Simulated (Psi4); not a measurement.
C2H3O2 (SMILES O=CC=[OH+]), charge +1, singlet, geometry from GFN2-xTB, with bond 4-1 at 1.3 times its length. Base run: B3LYP/cc-pVDZ run with Psi4.

Psi4 was given this input:
```
memory 2 GB

molecule {
1 1
C    -0.04396386    0.69544035    0.00935354
C    -0.06464198   -0.82995851   -0.02787455
O     0.95492356    1.40616129    0.09362745
H    -1.31479354    1.35666003   -0.05984048
O    -1.09460501   -1.41727701   -0.09392788
H     0.92972043   -1.30803517    0.01232143
H     1.86089146    0.99999905    0.14508080
}

set {
  basis cc-pvdz
}

energy('b3lyp')
print_variables()
```

The base run was repeated with changes; each row names its change, and settings that it needs were set with it.

```
change                                        ΔE vs base (mEh)  SCF cycles  grid points  basis functions
--------------------------------------------  ----------------  ----------  -----------  ---------------
base                                                     0.000           9       151135               71
puream = true                                            0.000           9       151135               71
scf_type = out_of_core                                   0.002           9       151135               71
guess = huckel                                           0.000          11       151135               71
diis_max_vecs = 3                                        0.000          11       151135               71
guess = modhuckel                                        0.000          11       151135               71
soscf = true                                             0.000           6       151135               71
scf_type = mem_df                                        0.000           9       151135               71
dft_spherical_points = 110                              -0.241           9        55089               71
dft_radial_points = 99                                   0.000           9       198983               71
d_convergence = 1e-8                                     0.000          12       151135               71
puream = false                                          -2.959           9       151135               75
cholesky_tolerance = 1e-3 (with scf_type cd)            -1.317           9       151135               71
```
